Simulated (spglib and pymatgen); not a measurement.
Tb$_{5}$(In$_{2}$Ni)$_{2}$: one structure

```
CELL_PARAMETERS angstrom
      8.09061     0.00000     0.00000
      0.00000    18.10325     0.00000
      0.00000     0.00000     3.59727
ATOMIC_POSITIONS crystal
  Tb 0.50000 0.50000 0.00000
  Tb 0.00000 0.00000 0.00000
  Tb 0.74618 0.27808 0.00000
  Tb 0.25382 0.72192 0.00000
  Tb 0.24618 0.22192 0.00000
  Tb 0.75382 0.77808 0.00000
  Tb 0.61800 0.08762 0.00000
  Tb 0.38200 0.91238 0.00000
  Tb 0.11800 0.41238 0.00000
  Tb 0.88200 0.58762 0.00000
  In 0.70569 0.93002 0.50000
  In 0.29431 0.06998 0.50000
  In 0.20569 0.56998 0.50000
  In 0.79431 0.43002 0.50000
  In 0.57088 0.65216 0.50000
  In 0.42912 0.34784 0.50000
  In 0.07088 0.84784 0.50000
  In 0.92912 0.15216 0.50000
  Ni 0.52380 0.19592 0.50000
  Ni 0.47620 0.80408 0.50000
  Ni 0.02380 0.30408 0.50000
  Ni 0.97620 0.69592 0.50000
```

Give the reciprocal lattice vectors (with 2π) and the volume of the Brillouin zone.

rows in 1/Å:
```
0.7766  0.0000  0.0000
0.0000  0.3471  0.0000
0.0000  0.0000  1.7467
```

Zone volume 0.4708 Å⁻³.

How many irreducible k-points remain of a Γ-centred 4×2×9 mesh, with time reversal?

30 of 72.

Coordinates from mp-1191784 of the Materials Project (computed, not measured). (spglib and pymatgen; tolerance 0.01 Å.)
